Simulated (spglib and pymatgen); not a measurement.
A powder of Cr₄GaCuS₈ is cubic.

Simulated powder pattern, Cu Kα1, λ = 1.54056 Å (kinematic, ideal powder, no thermal factors, no anomalous dispersion; the 18 strongest lines at most, above 1 %, up to 2θ = 90°):

```
2θ (°)  I/Imax (%)
------  ----------
15.35          5.4
25.20           40
29.64          100
30.99          1.6
35.94           39
44.40           16
47.25           48
51.74           86
58.40          5.9
60.77           11
64.60          6.9
66.85          1.7
70.51          8.9
72.66           17
76.20           12
81.76          4.6
83.82           11
87.24          8.2
```

Assign Miller indices and find the cell.

With 1/d² = (h² + k² + l²)/a², the values of sin²θ stand in the ratios 3 : 8 : 11 : 12 : 16 : 24 : 27 : 32 : 40 : 43 : 48 : 51 : 56 : 59 : 64 : 72 : 75 : 80. Centring F, a = 9.9865 Å, b = 9.9865 Å, c = 9.9865 Å, α = 90.00°, β = 90.00°, γ = 90.00°. Lines: 15.35° (111), 25.20° (220), 29.64° (311), 30.99° (222), 35.94° (400), 44.40° (422), 47.25° (511)+(333), 51.74° (440), 58.40° (620), 60.77° (533), 64.60° (444), 66.85° (551)+(711), 70.51° (642), 72.66° (553)+(731), 76.20° (800), 81.76° (822)+(660), 83.82° (751)+(555), 87.24° (840). The structure behind the pattern has space group F-43m (No. 216); the lines alone need not fix it.

Structure: Materials Project mp-1226247, relaxed with DFT. Worked out with spglib and pymatgen to 0.01 Å.
